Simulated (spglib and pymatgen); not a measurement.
## LiZn in Fd-3m

Space group Fd-3m, origin choice 1 (No. 227); a = 6.0636 Å, b = 6.0636 Å, c = 6.0636 Å, α = 90.00°, β = 90.00°, γ = 90.00°

| atom | site | symmetry | x | y | z |
|---|---|---|---|---|---|
| Li | 8a | -43m | 0.0000 | 0.0000 | 0.0000 |
| Zn | 8b | -43m | 0.5000 | 0.5000 | 0.5000 |

The cell is strained by +3 % along [001]; perpendicular directions and fractional coordinates are kept.

Q: What space group results, and how do the sites split?

A: Tetragonal, point group 4/mmm (order 16, from 48), Pearson symbol tI8. Sites in one of the equivalent settings:

Space group I4₁/amd, origin choice 1 (No. 141); a = 4.2876 Å, b = 4.2876 Å, c = 6.2456 Å, α = 90.00°, β = 90.00°, γ = 90.00°

```json
[
 {"atom": "Li", "site": "4a", "symmetry": "-4m2", "x": "0.0000", "y": "0.0000", "z": "0.0000"},
 {"atom": "Zn", "site": "4b", "symmetry": "-4m2", "x": "0.0000", "y": "0.0000", "z": "0.5000"}
]
```

Coordinates from mp-1934 of the Materials Project (computed, not measured). Analysis: spglib and pymatgen, 0.01 Å.
